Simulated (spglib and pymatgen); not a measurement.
## RbAg3S2 in C2/m

```cif
data_Ag12Rb4S8
_chemical_formula_sum 'Rb4 Ag12 S8'
_space_group_name_H-M_alt 'C2/m'
_space_group_IT_number 12
_space_group_name_Hall '-C 2y'
_cell_length_a 16.22219
_cell_length_b 4.34412
_cell_length_c 8.97512
_cell_angle_alpha 90.000
_cell_angle_beta 114.743
_cell_angle_gamma 90.000
loop_
_space_group_symop_operation_xyz
  'x, y, z'
  '-x, -y, -z'
  '-x, y, -z'
  'x, -y, z'
  'x+1/2, y+1/2, z'
  '-x+1/2, -y+1/2, -z'
  '-x+1/2, y+1/2, -z'
  'x+1/2, -y+1/2, z'
loop_
_atom_site_label
_atom_site_type_symbol
_atom_site_symmetry_multiplicity
_atom_site_Wyckoff_symbol
_atom_site_fract_x
_atom_site_fract_y
_atom_site_fract_z
_atom_site_occupancy
Rb1 Rb 4 i 0.13454 0.00000 0.04451 1
Ag1 Ag 4 i 0.40161 0.00000 0.34637 1
Ag2 Ag 4 i 0.31262 0.00000 0.58320 1
Ag3 Ag 4 i 0.05729 0.00000 0.39978 1
S1 S 4 i 0.19683 0.00000 0.69698 1
S2 S 4 i 0.01745 0.50000 0.22529 1
```

Question: Do the factor-group analysis of the Γ-point phonons.

Answer: Point group 2/m, 12 atoms in the primitive cell, 36 modes. Γ = 12Ag + 6Bg + 6Au + 12Bu. Acoustic: Au + 2Bu. IR active: 5Au + 10Bu. Raman active: 12Ag + 6Bg. Silent: none. (Labels as in phonopy's character tables, standard setting.)

Structure: Materials Project mp-1205335, relaxed with DFT. Analysis: spglib and pymatgen, 0.01 Å.
